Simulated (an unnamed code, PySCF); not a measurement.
Species: C₂HO₂, charge 0, multiplicity 2. It need not be the lowest isomer of its formula. 
Geometry from a B3LYP-D3(BJ)/def2-TZVP (unnamed code) optimisation:
```
C
O 1 1.2508
C 1 1.3885 2 119.55
O 3 1.1520 2 148.82 1 180.00
H 1 1.0969 2 125.21 3 180.00
```
Charge 0, spin multiplicity 2.

Dipole moments at this geometry, in debye (magnitudes).

```
level                 program  dipole (D)
--------------------  -------  ----------
B3LYP/def2-TZVPD      unnamed        2.57
BHLYP/def2-TZVPD      unnamed        2.58
M06-2X/def2-TZVPD       PySCF        2.67
MN15/def2-TZVPD         PySCF        2.62
CAM-B3LYP/def2-TZVPD  unnamed        2.66
CCSD(T)/aug-cc-pVDZ   unnamed        2.65
```
